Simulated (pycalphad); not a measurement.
Freezing of Cu-Mg alloys with rising Mg

CALPHAD calculation (pycalphad, COST 507 light-alloy database (1999)), 1 atm. These are 1990s assessments: newer ones move some temperatures and phases. Amounts are mole fractions of atoms.

Scheil-Gulliver runs (no diffusion in the solid, steps of 2 K) beside full equilibrium.

| alloy | liquidus (°C) | Scheil, half solid (°C) | Scheil, 80 % solid (°C) | Scheil, invariant end (°C) | liquid left at that end | equilibrium solidus (°C) |
|---|---|---|---|---|---|---|
| Cu-2.026Mg (wt.%) | 1018 | 949 | 758 | 725 | 0.18 | 778 |
| Cu-4.194Mg (wt.%) | 933 | 789 | at the invariant end | 725 | 0.40 | 725 |
| Cu-21.05Mg (wt.%) | ___ | ___ | at the invariant end | ___ | ___ | ___ |

Complete the blanks.


- Cu-21.05Mg (wt.%), liquidus (°C): 773
- Cu-21.05Mg (wt.%), Scheil, half solid (°C): 709
- Cu-21.05Mg (wt.%), Scheil, invariant end (°C): 552
- Cu-21.05Mg (wt.%), liquid left at that end: 0.27
- Cu-21.05Mg (wt.%), equilibrium solidus (°C): 552
